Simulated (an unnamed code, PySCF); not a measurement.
The pair A = AsH3 (SMILES [AsH3]) (first 4 atoms), B = CH4S (SMILES CS); geometry from B3LYP-D3(BJ)/def2-TZVP.
(charge 0, multiplicity 1):
```xyz
10

As    -0.1315    -0.1540    -0.1337
H     -1.1156     0.9584     0.2007
H     -0.4326    -0.0596    -1.6302
H      1.0339     0.8189    -0.2413
C     -1.0548    -0.5622     3.5905
S      0.4257     0.4836     3.4063
H     -0.9718    -1.2128     4.4583
H     -1.8907     0.1192     3.7393
H     -1.2317    -1.1477     2.6905
H      1.3063    -0.5105     3.2084
```

Correlated levels freeze the cores. Filled d and f shells under p-block atoms count as core. CBS(a, b) extrapolates the correlation energy as X⁻³ and adds the Hartree–Fock energy of set b. MP2 and its Hartree–Fock in def2-TZVPPD are density fitted.

Codes used: the unnamed code with Gaussian orbitals; PySCF for the dispersion terms. Each number belongs to the level named beside it.

The monomers are drawn apart, rigid, along the line of their centres of mass. Counterpoise-corrected interaction energies (kcal/mol):

```tsv
level	R = 5.078 Å	R = 6.534 Å
PBE/def2-TZVPPD	-0.3854	-0.0823
PBE-D3(BJ)/def2-TZVPPD	-0.7615	-0.1696
wB97M-V/def2-TZVPPD	-0.6068	-0.1469
MP2/CBS(def2-SVPD, def2-TZVPPD) + ΔCCSD(T)/def2-SVPD	-0.6048	-0.1492
```

Q: R is the distance of the centres of mass. Find the local exponent m of E ∝ R⁻ᵐ between the two points.

A: 
m = ln(E₁/E₂)/ln(R₂/R₁): PBE/def2-TZVPPD 6.1; PBE-D3(BJ)/def2-TZVPPD 6.0; wB97M-V/def2-TZVPPD 5.6; MP2/CBS(def2-SVPD, def2-TZVPPD) + ΔCCSD(T)/def2-SVPD 5.6. For scale, two fixed dipoles give m = 3, dipole and quadrupole 4, quadrupoles 5, and dispersion or dipole-induced dipole 6 at long range; at these distances several terms mix, and what is left of overlap and damping shifts m, so it need not match one of them.
